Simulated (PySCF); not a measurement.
Gas-phase reaction: 2 SiCl3 + O2 + 3 SiF2 → 2 SiO + 3 SiCl2F2

Method: PySCF energies plus ideal-gas RRHO corrections (1 bar). † marks an energy on the PBE0/def2-TZVP geometry and frequencies; other levels use their own. MP2 and CCSD(T) freeze the core. 6-31G* has spherical d functions here. Open shells (unrestricted): SiCl3 (multiplicity 2), O2 (multiplicity 3); the rest are closed-shell singlets. B3LYP is the form with VWN-RPA correlation. MP2 isn't extrapolated to the basis-set limit. CCSD(T) isn't extrapolated to the basis-set limit. Warning, large T1 diagnostic: SiO (CCSD(T)/def2-SVP†).

MP2/def2-TZVPP† gives ΔH°(298 K) = -1106 kJ.

Q: What do BLYP/def2-TZVP†, B3LYP/6-31G*, CCSD(T)/def2-SVP† give?

A: BLYP/def2-TZVP†: -902 kJ; B3LYP/6-31G*: -930 kJ; CCSD(T)/def2-SVP†: -972 kJ. For scale, ΔH°(298 K) is -1106 kJ at this level, -1008 kJ at ωB97M-V/def2-TZVP†, and runs from -1260 to -860 kJ over the 20 levels computed.
